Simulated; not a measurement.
The pair A = PH3 (SMILES P) (first 4 atoms), B = CH4O (SMILES CO); geometry from B3LYP-D3(BJ)/def2-TZVP.
(charge 0, multiplicity 1):
```xyz
10

P     -0.15490     0.32334     0.75782
H     -0.75204    -0.80812     0.15115
H     -0.80977     1.25746    -0.08038
H      1.01898     0.26709    -0.03169
C     -0.12030    -0.81168     4.62749
O     -0.46635     0.51024     4.25448
H     -0.71901    -1.56315     4.09862
H     -0.31901    -0.90809     5.69460
H      0.94097    -1.02808     4.45534
H     -0.31902     0.60193     3.30329
```

Correlated levels freeze the cores. MP2 and its Hartree–Fock in aug-cc-pV(T+d)Z are density fitted.

Run with an electronic-structure code (Gaussian basis) for Hartree–Fock, density functionals and correlated methods. Values without a source in brackets are computed.

Total energies (hartree), monomers frozen at their geometry in the pair:

```json
[
 {"structure": "AB", "HF/aug-cc-pV(T+d)Z": "-457.5835857", "PBE/def2-TZVPPD": "-458.6227345", "CCSD(T)/aug-cc-pV(D+d)Z": "-458.1146033"},
 {"structure": "A in the pair's basis", "HF/aug-cc-pV(T+d)Z": "-342.4907309", "PBE/def2-TZVPPD": "-342.9839258", "CCSD(T)/aug-cc-pV(D+d)Z": "-342.6552902"},
 {"structure": "B in the pair's basis", "HF/aug-cc-pV(T+d)Z": "-115.0917914", "PBE/def2-TZVPPD": "-115.6343395", "CCSD(T)/aug-cc-pV(D+d)Z": "-115.4558990"},
 {"structure": "A", "HF/aug-cc-pV(T+d)Z": "-342.4906880", "PBE/def2-TZVPPD": "-342.9838229", "CCSD(T)/aug-cc-pV(D+d)Z": "-342.6542289"},
 {"structure": "B", "HF/aug-cc-pV(T+d)Z": "-115.0917403", "PBE/def2-TZVPPD": "-115.6343150", "CCSD(T)/aug-cc-pV(D+d)Z": "-115.4553847"}
]
```

### Question
Work out the interaction energy without and with the counterpoise correction, and the superposition error, for each level.

### Answer

E(AB) − E(A) − E(B), times 627.509 kcal/mol, with the monomers in their own basis and then in the pair's basis:
- HF/aug-cc-pV(T+d)Z: -0.73 uncorrected, -0.67 corrected; the monomers gain 0.06 kcal/mol from borrowed functions
- PBE/def2-TZVPPD: -2.88 uncorrected, -2.80 corrected; the monomers gain 0.08 kcal/mol from borrowed functions
- CCSD(T)/aug-cc-pV(D+d)Z: -3.13 uncorrected, -2.14 corrected; the monomers gain 0.99 kcal/mol from borrowed functions

The program is an electronic-structure code.
